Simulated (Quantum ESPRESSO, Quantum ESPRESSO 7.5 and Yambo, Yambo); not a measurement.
**A GW chain in Yambo: Si2HF (chair-type functionalised monolayer)**

How does a plane-wave GW calculation on Si2HF (chair-type functionalised monolayer) run from the first input to the gap?

Method: PBE and many-body steps on it, plane waves, in Quantum ESPRESSO 7.5 and Yambo 5.3.0.

Most raw output is cut from this account.

## Step 1: Set-up

The cell holds 4 atoms: 2 Si, 1 H and 1 F. Its edges and angles: a = 3.922 Å, b = 3.922 Å, c = 16.000 Å, α = 90.0°, β = 90.0°, γ = 120.0°. Vacuum lies along c.

The structure was relaxed with PBE. The runs that relaxed it are not among those shown.

## Step 2: Ground state

This step: Quantum ESPRESSO 7.5; DFT, PBE, plane waves, norm-conserving pseudopotentials.

The ground-state density comes first.

File pw.in:

```
&control
  calculation = 'scf'
  prefix = 'x'
  outdir = 'o'
  pseudo_dir = 'pseudo'
/
&system
  ibrav = 0
  nat = 4
  ntyp = 3
  ecutwfc = 72.0
  nbnd = 14
  force_symmorphic = .true.
/
&electrons
  conv_thr = 1e-10
  electron_maxstep = 80
  mixing_beta = 0.5
/
ATOMIC_SPECIES
  Si 28.085 Si.upf
  H 1.008 H.upf
  F 18.998 F.upf
CELL_PARAMETERS angstrom
  3.9221744132 0.0000000002 0.0000000000
  -1.9610872068 3.3967026798 0.0000000000
  0.0000000000 0.0000000000 16.0000000000
ATOMIC_POSITIONS crystal
  Si 0.3333333333 0.6666666667 0.5254439406
  Si 0.6666666667 0.3333333333 0.4814619599
  H 0.3333333333 0.6666666667 0.6193631253
  F 0.6666666667 0.3333333333 0.3799684742
K_POINTS automatic
  9 9 1 0 0 0
```

On the command line:

```
$ OMP_NUM_THREADS=1 mpirun -n 4 pw.x -nk 4 -in pw.in > pw.out
```

It took 16 s on 4 MPI ranks of Arm Neoverse V1, shared host; peak memory 0.61 GiB; 64 s of CPU time.

Numbers from this step:

| Quantity | Value |
| --- | --- |
| total energy | -918.0994 eV |
| gap | 1.636 eV |
| k of the valence top | 0, 0, 0 |
| k of the conduction bottom | 0, 0, 0 |
| least direct gap | 1.636 eV |

The gap is direct, at Γ.

## Step 3: Bands along the symmetry lines

The cheap functional maps the bands first; the places of the edges decide which points the dearer methods must see.

File pw.in:

```
&control
  calculation = 'bands'
  prefix = 'x'
  outdir = 'o'
  pseudo_dir = 'pseudo'
/
&system
  ibrav = 0
  nat = 4
  ntyp = 3
  ecutwfc = 72.0
  nbnd = 14
  force_symmorphic = .true.
/
&electrons
  conv_thr = 1e-9
  electron_maxstep = 80
  diago_full_acc = .true.
  diago_thr_init = 5e-6
/
ATOMIC_SPECIES
  Si 28.085 Si.upf
  H 1.008 H.upf
  F 18.998 F.upf
CELL_PARAMETERS angstrom
  3.9221744132 0.0000000002 0.0000000000
  -1.9610872068 3.3967026798 0.0000000000
  0.0000000000 0.0000000000 16.0000000000
ATOMIC_POSITIONS crystal
  Si 0.3333333333 0.6666666667 0.5254439406
  Si 0.6666666667 0.3333333333 0.4814619599
  H 0.3333333333 0.6666666667 0.6193631253
  F 0.6666666667 0.3333333333 0.3799684742
K_POINTS crystal
  25
  0.00000000 0.00000000 0.00000000 1
  0.06250000 0.00000000 0.00000000 1
  0.12500000 0.00000000 0.00000000 1
  0.18750000 0.00000000 0.00000000 1
  0.25000000 0.00000000 0.00000000 1
  0.31250000 0.00000000 0.00000000 1
  0.37500000 0.00000000 0.00000000 1
  0.43750000 0.00000000 0.00000000 1
  0.50000000 0.00000000 0.00000000 1
  0.47916667 0.04166667 0.00000000 1
  0.45833333 0.08333333 0.00000000 1
  0.43750000 0.12500000 0.00000000 1
  0.41666666 0.16666666 0.00000000 1
  0.39583333 0.20833333 0.00000000 1
  0.37500000 0.25000000 0.00000000 1
  0.35416666 0.29166666 0.00000000 1
  0.33333333 0.33333333 0.00000000 1
  0.29166666 0.29166666 0.00000000 1
  0.25000000 0.25000000 0.00000000 1
  0.20833333 0.20833333 0.00000000 1
  0.16666666 0.16666666 0.00000000 1
  0.12500000 0.12500000 0.00000000 1
  0.08333333 0.08333333 0.00000000 1
  0.04166667 0.04166667 0.00000000 1
  0.00000000 0.00000000 0.00000000 1
```

Elapsed: 13 s, on 4 MPI ranks; peak memory 0.48 GiB.

This step gave:

```
gap                        : 1.636 eV
k of the valence top       : 0, 0, 0
k of the conduction bottom : 0, 0, 0
least direct gap           : 1.636 eV
```

The gap is 1.636 eV, as in the run before at this level.

Electronic bands along the path, in eV, zero at the top of the highest filled band; v1 is the highest filled band, c1 the lowest empty one:

```csv
point,v4,v3,v2,v1,c1,c2,c3,c4
Γ,-4.82,-3.95,0.00,0.00,1.64,3.85,3.85,3.93
halfway,-4.89,-3.99,-2.39,-0.77,2.29,3.62,5.06,5.87
M,-4.96,-4.79,-2.81,-1.26,1.97,3.31,5.27,7.14
halfway,-5.04,-4.82,-2.77,-2.15,3.40,3.71,5.34,5.95
K,-5.03,-4.97,-2.82,-2.63,3.74,4.91,5.50,6.58
halfway,-4.96,-4.08,-2.49,-1.41,3.06,4.12,4.81,5.19
Γ,-4.82,-3.95,0.00,0.00,1.64,3.85,3.85,3.93
```

## Step 4: Empty states on the mesh, 6×6×1 mesh, 566 bands

The sums over transitions need many empty states on a uniform mesh; this step solves for them.

File pw.in:

```
&control
  calculation = 'nscf'
  prefix = 'x'
  outdir = 'o'
  pseudo_dir = 'pseudo'
/
&system
  ibrav = 0
  nat = 4
  ntyp = 3
  ecutwfc = 72.0
  nbnd = 566
  force_symmorphic = .true.
/
&electrons
  conv_thr = 1e-9
  electron_maxstep = 80
  diago_full_acc = .true.
  diago_thr_init = 5e-6
/
ATOMIC_SPECIES
  Si 28.085 Si.upf
  H 1.008 H.upf
  F 18.998 F.upf
CELL_PARAMETERS angstrom
  3.9221744132 0.0000000002 0.0000000000
  -1.9610872068 3.3967026798 0.0000000000
  0.0000000000 0.0000000000 16.0000000000
ATOMIC_POSITIONS crystal
  Si 0.3333333333 0.6666666667 0.5254439406
  Si 0.6666666667 0.3333333333 0.4814619599
  H 0.3333333333 0.6666666667 0.6193631253
  F 0.6666666667 0.3333333333 0.3799684742
K_POINTS automatic
  6 6 1 0 0 0
```

Elapsed: 5.4 min, on 4 MPI ranks; peak memory 3.1 GiB; 22 min of CPU time.

This step gave:

```
gap                                                           : 1.636 eV
k of the valence top                                          : 0, 0, 0
k of the conduction bottom                                    : 0, 0, 0
least direct gap                                              : 1.636 eV
k points computed                                             : 7
lowest point of the top converged band, above the valence top : 110.1893 eV
```

On this mesh the gap is 1.636 eV.

## Step 5: Conversion and set-up

This step: Yambo 5.3.0; conversion and set-up on PBE, plane waves, norm-conserving pseudopotentials.

The states are converted to the many-body program's format and the q mesh is built.

On the command line:

```
$ (cd o/x.save; p2y > p2y.log; mv SAVE ../..); yambo > setup.log
```

## Step 6: Screening and self-energy, 6×6×1 mesh, 267 bands, screening to 176.9 eV

Now the one-shot GW correction: screening in the RPA, then the self-energy of the levels asked for.

This step: G0W0 on PBE, plane waves, norm-conserving pseudopotentials.

File gw2.in:

```
HF_and_locXC
gw0
dyson
ppa
em1d
rim_cut
rim_w
RandQpts= 3000000
RandGvec= 100 RL
CUTGeo= "slab z"
RandGvecW= 9 RL
EXXRLvcs= 72 Ry
VXCRLvcs= 288 Ry
Chimod= "HARTREE"
% BndsRnXp
 1 | 267 |
%
NGsBlkXp= 13 Ry
% LongDrXp
 1 | 1 | 0 |
%
% GbndRnge
 1 | 267 |
%
DysSolver= "n"
ExtendOut
PPAPntXp= 27.21138 eV
% QPkrange
 1 | 1 | 7 | 10 |
%
```

On the command line:

```
$ OMP_NUM_THREADS=1 mpirun -n 4 yambo -F gw2.in -J gw2 -C gw2 > gw2.log
```

Numbers from this step:

```
G0W0 gap on the points computed              : 3.277 eV
starting gap on the mesh                     : 1.636 eV
k of the valence top                         : 0, 0, 0
k of the conduction bottom                   : 0, 0, 0
least direct G0W0 gap on the computed points : 3.277 eV
Z at the valence top                         : 0.7377
Z at the conduction bottom                   : 0.7461
```

The gap on the mesh goes from 1.64 eV to 3.28 eV, a correction of +1.64 eV.

Limits: finite bands, cutoff and mesh. v1 is the top filled band, c1 the lowest empty one. Levels before and after the correction, in eV, zero at the valence-band top of each column:

```csv
,conduction bottom,valence top
Kohn-Sham,1.64,0.00
G0W0,3.28,0.00
```

```
             level  energy (eV)
Kohn-Sham  Γ v2-v1        0.000
Kohn-Sham     Γ c1        1.636
Kohn-Sham     Γ c2        3.854
     G0W0  Γ v2-v1        0.000
     G0W0     Γ c1        3.277
     G0W0     Γ c2        5.576
```

## Step 7: Where the time went

Times are wall times on the hardware named with each run, good to a factor of about two.

| step | time | memory (GiB) |
| --- | --- | --- |
| ground state | 16 s | 0.61 |
| bands along the symmetry lines | 13 s | 0.48 |
| empty states on the mesh | 5.4 min | 3.1 |

## Step 8: What came out

| Quantity | Value |
| --- | --- |
| PBE gap | 1.64 eV, direct |
| G0W0 gap on the mesh | 3.28 eV |
| GW settings | 6×6×1 mesh, 267 bands, screening to 176.9 eV, Godby-Needs plasmon pole |
| known limits | not at the basis limit |

In words: G0W0 moves the gap on the mesh from 1.64 eV to 3.28 eV (+1.64 eV), with Z of 0.74 and 0.75 at the edges. Only 1 of the mesh's irreducible points was corrected, so a valley elsewhere could overtake. The dearest step here is «screening and self-energy». Bands and cutoff are finite, so the gap is not at the basis limit. The miss can reach some tenths of an eV and take either sign; the mesh is an error of its own. In the G0W0 run levels were corrected at 1 k point alone, so a gap called «on the mesh» is the least over those, and an edge elsewhere would be missed.

[Paths, hosts, dates, memory and timing lines, banners, echoed tables and standing remarks are left out of the program output.]

[Logs are printed without paths, hosts, clocks, repeated set-up lines and the standing remarks that a program may print on its own settings, such as how far it seeks lower states.]

[Runs of the session that timed out or met a known fault of the program may be left out.]

[Hosts, paths, dates, database ids (printed as entryN), source tags and the programs' standing remarks are cut or masked in the printed files.]
